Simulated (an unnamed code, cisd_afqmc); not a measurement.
Species: GeSi, charge 0, triplet. GeSi (SMILES [Si]=[Ge], triplet).
B3LYP-D3(BJ)/def2-TZVP minimum from the unnamed code:
```
Si
Ge 1 2.3372
```
Charge 0, spin multiplicity 3.

Total energies in def2-SVP, 8 correlated electrons, 19 frozen orbitals. Radicals and triplets start from unrestricted determinants; spin-orbit coupling is neglected. Correlated methods leave the cores frozen (noble-gas shells, and filled d and f shells in the p block). No relativity. AFQMC is phaseless with a CISD trial state; ± is one standard error, without the phaseless bias. Outlying blocks are dropped, and bars are widened where a walk drifts. Over all cases where full CI ran beside it in this data, AFQMC minus full CI had a median of +0.1 mEh and passed +0.4 mEh in a tenth of the cases.

The bar of a AFQMC/CISD walk is widened from 0.28 to 0.37 mEh, since its error had not levelled off in the blocking analysis.

```tsv
method	program	energy (Eh)	minus CCSDTQ (mEh)
HF	unnamed code	-2363.86499	162.43
MP2	unnamed code	-2363.98843	38.99
CCSD	unnamed code	-2364.01807	9.34
CCSD(T)	unnamed code	-2364.02527	2.14
CCSDT(Q)	unnamed code	-2364.02734	0.07
CCSDTQ	unnamed code	-2364.02741	0.00
AFQMC/CISD	cisd_afqmc	-2364.0261 ± 0.0004	1.3 ± 0.4
```

Rough core times of the unnamed code's runs on a shared machine: CCSD(T) 70 s, CCSDT(Q) 80 s, CCSDTQ 7 min.
